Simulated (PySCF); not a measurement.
Gas-phase reaction: 2 AlH3 + 3 N2H2 = 2 AlH3.NH3 + 4 N

Energies from PySCF, thermal terms from the rigid-rotor harmonic-oscillator model, ideal gas at 1 bar. † marks an energy on the PBE0/def2-TZVP geometry and frequencies; other levels use their own. Open shells (unrestricted): N (multiplicity 4); the rest are closed-shell singlets. B3LYP is the form with VWN-RPA correlation. Adducts (AlH3.NH3) have no counterpoise correction, and HF, PBE, BLYP, B3LYP and PBE0 lack dispersion. AlH3, AlH3.NH3: computed as isolated molecules; such fragments, hydroxides, amides, oligomers or adducts are transient or little studied in the gas.

```tsv
level	ΔH°(298 K), kJ
B3LYP/def2-TZVP†	1026
PBE/def2-SVP	…
PBE0/def2-QZVP†	987
PBE0/def2-TZVP	982
r2SCAN/def2-TZVP†	…
LDA/def2-TZVP†	…
ωB97M-V/def2-TZVP†	996
```

Q: Complete the blanks.

A: 
- PBE/def2-SVP, ΔH°(298 K), kJ: 1163
- r2SCAN/def2-TZVP†, ΔH°(298 K), kJ: 912
- LDA/def2-TZVP†, ΔH°(298 K), kJ: 1347
